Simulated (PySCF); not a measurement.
Gas-phase reaction: 3 BCl2NH2 ⇌ H2BNH2 + 2 HCl + 2 BCl2 + N2

Method: PySCF energies (xtb for GFN2) plus ideal-gas RRHO corrections (1 bar). † marks an energy on the PBE0/def2-TZVP geometry and frequencies; other levels use their own. 6-31G* has spherical d functions here. Open shells (unrestricted): BCl2 (multiplicity 2); the rest are closed-shell singlets. GFN2 has no spin-polarisation term. BCl2NH2, H2BNH2: computed as isolated molecules; such fragments, hydroxides, amides, oligomers or adducts are transient or little studied in the gas.

r2SCAN/def2-TZVP† gives ΔH°(298 K) = 905 kJ.

Problem. What do GFN2-xTB, HF/6-31G*, HF/def2-TZVP† give?

Solution. GFN2-xTB: 1007 kJ; HF/6-31G*: 772 kJ; HF/def2-TZVP†: 746 kJ. For scale, ΔH°(298 K) is 905 kJ at this level, 935 kJ at ωB97M-V/def2-TZVP†, and runs from 746 to 1074 kJ over the 20 levels computed.
